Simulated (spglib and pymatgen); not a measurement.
## GdGePt: a form to analyse

GdGePt: orthorhombic, a = 7.1122 Å, b = 4.3893 Å, c = 7.6050 Å, α = 90.00°, β = 90.00°, γ = 90.00°.

### Question
Give the spacings of the planes (1 -1 3) and (-1 2 1) and the angle between them.

### Answer
d(1 -1 3) = 2.098 Å, d(-1 2 1) = 2.022 Å, angle between normals 107.7°; both lie in the zone [-7 -4 1].

### Question
Compute d for (1 2 -1) and (320) and their interplanar angle.

### Answer
d(1 2 -1) = 2.022 Å, d(320) = 1.611 Å, angle between normals 29.6°; both lie in the zone [2 -3 -4].

### Question
Give the spacings of the planes (031) and (0 1 -1) and the angle between them.

### Answer
d(031) = 1.437 Å, d(0 1 -1) = 3.802 Å, angle between normals 40.9°; both lie in the zone [-1 0 0].

Structure: Materials Project mp-1103746, relaxed with DFT. By spglib and pymatgen, symprec 0.01 Å.
